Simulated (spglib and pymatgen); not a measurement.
Space group I4₁/amd, origin choice 1 (No. 141); a = 7.090 Å, b = 7.090 Å, c = 6.326 Å, α = 90.00°, β = 90.00°, γ = 90.00°

```json
[
 {"atom": "Tb", "site": "4b", "symmetry": "-4m2", "x": "0.0000", "y": "0.0000", "z": "0.5000"},
 {"atom": "As", "site": "4a", "symmetry": "-4m2", "x": "0.0000", "y": "0.0000", "z": "0.0000"},
 {"atom": "O", "site": "16h", "symmetry": ".m.", "x": "0.1816", "y": "0.0000", "z": "0.1743"}
]
```

Q: Generate every atomic position in the conventional cell.

A: 24 atoms, in fractional coordinates:

```csv
atom,x,y,z
Tb,0.0000,0.0000,0.5000
Tb,0.0000,0.5000,0.7500
Tb,0.5000,0.0000,0.2500
Tb,0.5000,0.5000,0.0000
As,0.0000,0.0000,0.0000
As,0.0000,0.5000,0.2500
As,0.5000,0.0000,0.7500
As,0.5000,0.5000,0.5000
O,0.0000,0.1816,0.8257
O,0.0000,0.3184,0.4243
O,0.0000,0.6816,0.4243
O,0.0000,0.8184,0.8257
O,0.1816,0.0000,0.1743
O,0.1816,0.5000,0.0757
O,0.3184,0.0000,0.5757
O,0.3184,0.5000,0.6743
O,0.5000,0.1816,0.9243
O,0.5000,0.3184,0.3257
O,0.5000,0.6816,0.3257
O,0.5000,0.8184,0.9243
O,0.6816,0.0000,0.5757
O,0.6816,0.5000,0.6743
O,0.8184,0.0000,0.1743
O,0.8184,0.5000,0.0757
```

Structure: Materials Project mp-3248, relaxed with DFT. Analysis: spglib and pymatgen, 0.01 Å.
